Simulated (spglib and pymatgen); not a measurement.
Space group P6₃/mmc (No. 194); a = 3.5572 Å, b = 3.5572 Å, c = 13.3865 Å, α = 90.00°, β = 90.00°, γ = 120.00°

```json
[
 {"atom": "Cs", "site": "2d", "symmetry": "-6m2", "x": "0.6667", "y": "0.3333", "z": "0.2500"},
 {"atom": "Tl", "site": "2a", "symmetry": "-3m.", "x": "0.0000", "y": "0.0000", "z": "0.0000"},
 {"atom": "O", "site": "4f", "symmetry": "3m.", "x": "0.3333", "y": "0.6667", "z": "0.0859"}
]
```

All Tl atoms are moved by 0.15 Å along [001], the rest is kept.

What space group results, and how do the sites split?

Hexagonal, point group 6mm (order 12, from 24), Pearson symbol hP8. (No energy is implied.) Sites in one of the equivalent settings:

Space group P6₃mc (No. 186); a = b = 3.5572 Å, c = 13.3865 Å, α = β = 90.00°, γ = 120.00°

| atom | site | symmetry | x | y | z |
|---|---|---|---|---|---|
| Cs | 2b | 3m. | 0.6667 | 0.3333 | 0.2500 |
| Tl | 2a | 3m. | 0.0000 | 0.0000 | 0.0112 |
| O | 2b | 3m. | 0.3333 | 0.6667 | 0.4141 |
| O | 2b | 3m. | 0.3333 | 0.6667 | 0.0859 |

The structure is the DFT-relaxed one (GGA, GGA+U or r2SCAN) of Materials Project entry mp-1178388. (spglib and pymatgen; tolerance 0.01 Å.)
